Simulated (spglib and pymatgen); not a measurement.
Simulated powder pattern, Cu Kα1, λ = 1.54056 Å (kinematic, ideal powder, no thermal factors, no anomalous dispersion; the 14 strongest lines at most, above 1 %, up to 2θ = 90°):

```
2θ (°)  I/Imax (%)
------  ----------
10.15           23
29.86           17
30.77           27
31.61           98
36.28           53
36.42          100
38.04           16
41.15           56
42.74           68
60.92           16
61.56           28
64.25           23
67.59           38
80.13           17
```

Question: To which candidate does the pattern belong?
(A) YbSnPd, P-62m (No. 189), a = b = 7.7917 Å, c = 3.7675 Å, α = β = 90.00°, γ = 120.00°
(B) Li(Sn3Pd)2, P4/mbm (No. 127), a = b = 6.6851 Å, c = 8.7108 Å, α = β = γ = 90.00°
(C) ScSnPd, P-62c (No. 190), a = b = 7.4823 Å, c = 7.2417 Å, α = β = 90.00°, γ = 120.00°
(D) LiTmSn, P6₃mc (No. 186), a = b = 9.2446 Å, c = 7.1973 Å, α = β = 90.00°, γ = 120.00°

Answer: B, Li(Sn3Pd)2, P4/mbm (No. 127), a = b = 6.6851 Å, c = 8.7108 Å, α = β = γ = 90.00°

Other candidates: ScSnPd, DFT-relaxed, Materials Project mp-17092; LiTmSn, DFT-relaxed, Materials Project mp-18189; YbSnPd, DFT-relaxed, Materials Project mp-4106.

Structure: Materials Project mp-569331, relaxed with DFT. Worked out with spglib and pymatgen to 0.01 Å.
